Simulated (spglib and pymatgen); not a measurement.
A powder of Zr₆NiSb₂ is hexagonal.

Simulated powder pattern, Cu Kα, λ = 1.54184 Å (kinematic, ideal powder, no thermal factors, no anomalous dispersion; the 18 strongest lines at most, above 1 %, up to 2θ = 90°):

```csv
2θ (°),I/Imax (%)
22.85,8.9
33.57,100
35.22,65
36.19,84
40.13,43
43.23,42
46.67,7.4
48.70,7.9
49.71,22
55.13,14
62.38,24
63.21,12
65.50,31
65.71,19
68.75,17
79.67,7.1
82.73,7.5
84.41,11
```

Q: Assign Miller indices and find the cell.

A: Centring P, a = b = 7.7844 Å, c = 3.6685 Å, α = β = 90.00°, γ = 120.00°. Lines: 22.85° (1 1 -2 0), 33.57° (1 1 -2 1), 35.22° (2 1 -3 0), 36.19° (2 0 -2 1), 40.13° (3 0 -3 0), 43.23° (2 1 -3 1), 46.67° (2 2 -4 0), 48.70° (3 1 -4 0), 49.71° (0002), 55.13° (3 1 -4 1), 62.38° (2 1 -3 2), 63.21° (4 1 -5 0), 65.50° (3 2 -5 1), 65.71° (3 0 -3 2), 68.75° (4 1 -5 1), 79.67° (4 2 -6 1), 82.73° (1 1 -2 3), 84.41° (4 1 -5 2). The structure behind the pattern has space group P-62m (No. 189); the lines alone need not fix it.

Coordinates from mp-1206964 of the Materials Project (computed, not measured). By spglib and pymatgen, symprec 0.01 Å.
